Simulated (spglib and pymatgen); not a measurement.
The cell below is in an arbitrary setting: basis, origin, orientation and order of atoms are not standard.

```
CELL_PARAMETERS angstrom
     -0.32071   -10.24010    -8.50362
      4.06676    11.52462    -0.68456
      2.11878    -3.64396     4.30816
ATOMIC_POSITIONS crystal
  Mn 0.88164 0.12445 0.33019
  Mn 0.41600 0.81811 0.52385
  Mn 0.91600 0.65881 0.36455
  Mn 0.38164 0.28375 0.48949
  O  0.12140 0.86040 0.56614
  O  0.45682 0.42974 0.85681
  O  0.35329 0.60774 0.31348
  O  0.84082 0.51282 0.43989
  O  0.95682 0.12882 0.11323
  O  0.45682 0.42974 0.41415
  O  0.44435 0.19880 0.40454
  O  0.94435 0.33482 0.54056
  O  0.17624 0.08216 0.28790
  O  0.95682 0.12882 0.55589
  O  0.84082 0.51282 0.99723
  O  0.62140 0.02732 0.73306
  O  0.34082 0.81374 0.74081
  O  0.34082 0.81374 0.29815
  O  0.67624 0.91524 0.12098
  O  0.85329 0.74376 0.44950
  Rb 0.81330 0.72507 0.93081
  Rb 0.63358 0.15151 0.35725
  Rb 0.48434 0.21749 0.92323
  Rb 0.66406 0.79105 0.49679
  Rb 0.13358 0.76057 0.96631
  Rb 0.31330 0.54645 0.75219
  Rb 0.98434 0.39611 0.10185
  Rb 0.16406 0.18199 0.88773
```

Q: Find the space group, the conventional cell and the occupied Wyckoff positions.

A: Orthorhombic, point group mmm, Pearson symbol oP28; the primitive cell holds 28 atoms. Sites, in one of the equivalent choices of origin:

Space group Pnma (No. 62); a = 7.986 Å, b = 6.027 Å, c = 10.653 Å, α = 90.00°, β = 90.00°, γ = 90.00°

| atom | site | symmetry | x | y | z |
|---|---|---|---|---|---|
| Rb | 4c | .m. | 0.1645 | 0.2500 | 0.9107 |
| Rb | 4c | .m. | 0.4848 | 0.2500 | 0.1955 |
| Mn | 4c | .m. | 0.2328 | 0.2500 | 0.5796 |
| O | 4c | .m. | 0.2955 | 0.2500 | 0.4320 |
| O | 4c | .m. | 0.0274 | 0.2500 | 0.5835 |
| O | 8d | 1 | 0.1920 | 0.5287 | 0.1505 |

Coordinates from mp-505209 of the Materials Project (computed, not measured). (spglib and pymatgen; tolerance 0.01 Å.)
